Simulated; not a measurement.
Consider Ca2NbAlSO5 (double perovskite-derived) (I4mm).

The structure is tetragonal, space group I4mm (No. 107). The conventional cell has a = 5.258 Å, b = 5.258 Å, c = 10.676 Å, α = 90.00°, β = 90.00°, γ = 90.00°. Ca has 6 O at 2.36 to 3.00 Å and 2 S at 2.86 Å nearest. Nearest to Al lie 4 O at 1.89 Å and 1 S at 2.24 Å. Nearest to Nb lie 5 O at 1.82 to 1.99 Å. Nearest to O lie 1 Al at 1.89 Å and 1 Nb at 1.99 Å and 2 Ca at 2.36 Å. Nearest to O lie 1 Nb at 1.82 Å and 4 Ca at 3.00 Å. S has 1 Al at 2.24 Å and 4 Ca at 2.86 Å nearest. It derives from Ca2NbAlO6. Farther neighbours and most contacts between anions are not listed.

```yaml
crystal:
  lattice:
    - [-2.62903, 2.62903, 5.33820]
    - [2.62903, -2.62903, 5.33820]
    - [2.62903, 2.62903, -5.33820]
  atoms:
    - { symbol: Ca, position: [0.66816, 0.16816, 0.50000] }
    - { symbol: Ca, position: [0.16816, 0.66816, 0.50000] }
    - { symbol: Al, position: [0.98423, 0.98423, 0.00000] }
    - { symbol: Nb, position: [0.47439, 0.47439, 0.00000] }
    - { symbol: O, position: [0.78672, 0.78672, 0.51019] }
    - { symbol: O, position: [0.78672, 0.27653, 0.00000] }
    - { symbol: O, position: [0.27653, 0.78672, 0.00000] }
    - { symbol: O, position: [0.27653, 0.27653, 0.48981] }
    - { symbol: O, position: [0.30398, 0.30398, 0.00000] }
    - { symbol: S, position: [0.77456, 0.77456, 0.00000] }
```

The structure was relaxed with PBE. The runs that relaxed it are not among those shown.

Gaps computed with an electronic-structure code without a self-energy: PBE 2.91 eV, PBE+SOC 2.91 eV and HSE06 4.43 eV.

Question: What gap should G0W0 on PBE give (4×4×4 mesh, 742 empty bands, screening to 170 eV, PAW set soft_1 files)?

About 4.72 eV: on its mesh the run moves the gap from 2.91 eV by +1.81 eV. Among the scalar-relativistic levels given, HSE06 is nearest (−0.29 eV). Bands and cutoff are finite, so the gap is not at the basis limit. The miss can reach some tenths of an eV and take either sign; the mesh is an error of its own. The many-body steps are scalar-relativistic: spin-orbit coupling is not in them.

Measured cost of this study's runs, whether or not they are used above (Ca2NbAlSO5, 10 atoms, cutoff 420 eV), all on 1 × NVIDIA H100 80GB HBM3 (shared by up to 6 runs) with 2 threads of AMD EPYC 7R13 (Zen 3), shared host:

| run | level | k-mesh | empty bands | screening cutoff | frequencies | wall time |
| --- | --- | --- | --- | --- | --- | --- |
| SCF and bands | PBE | 6×6×6 | – | – | – | 12 s |
| G0W0 | PBE | 4×4×4 | 742 | 170 eV | contour deformation | 62 s |
| SCF and bands | HSE06 | 4×4×4 | – | – | – | 47 s |
| SCF and bands | PBE, spin-orbit | 6×6×6 | – | – | – | 9.2 s |

[Paths, hosts, dates, memory and timing lines, banners, echoed tables and standing remarks are left out of the program output.]

[Logs are printed without paths, hosts, clocks, repeated set-up lines and the standing remarks that a program may print on its own settings, such as how far it seeks lower states.]

[Runs of the session that timed out or met a known fault of the program may be left out.]

[Cells called generated may have been cut or substituted from an entry of the Crystallography Open Database or the Materials Project.]

[Hosts, paths, dates, database ids (printed as entryN), source tags and the programs' standing remarks are cut or masked in the printed files.]
